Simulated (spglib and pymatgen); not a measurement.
**GdAlCu4 in P-6m2**

Space group P-6m2 (No. 187); a = 5.143 Å, b = 5.143 Å, c = 4.017 Å, α = 90.00°, β = 90.00°, γ = 120.00°

| atom | site | symmetry | x | y | z |
|---|---|---|---|---|---|
| Gd | 1a | -6m2 | 0.0000 | 0.0000 | 0.0000 |
| Al | 1e | -6m2 | 0.6667 | 0.3333 | 0.0000 |
| Cu | 1c | -6m2 | 0.3333 | 0.6667 | 0.0000 |
| Cu | 3k | mm2 | 0.0020 | 0.5010 | 0.5000 |

Problem. How many optical modes are there at Γ, of which symmetry, and which show in IR and Raman spectra?

Solution. Point group -6m2, 6 atoms in the primitive cell, 18 modes. Γ = A1' + A2' + 5E' + 4A2'' + E''. Acoustic: E' + A2''. IR active: 4E' + 3A2''. Raman active: A1' + 4E' + E''. Silent: A2'. (Labels as in phonopy's character tables, standard setting.)

Problem. Can this crystal be polar, piezoelectric or chiral, and how many independent tensor components has it?

Solution. 
```
Property                                                                                Value
------------------------  -------------------------------------------------------------------
Point group                                                                              -6m2
Centre of inversion                                                                        no
Chiral (Sohncke) group                                                                     no
Spontaneous polarisation                                                            forbidden
Dielectric tensor                                       2 independent; non-zero ε11, ε22, ε33
Piezoelectric tensor                                    1 independent; non-zero d16, d21, d22
Elastic tensor            5 independent; non-zero C11, C12, C13, C22, C23, C33, C44, C55, C66
```

(Cartesian frame: a along x, b in the xy plane; Voigt indices.)

Structure: Materials Project mp-1224679, relaxed with DFT. (spglib and pymatgen; tolerance 0.01 Å.)
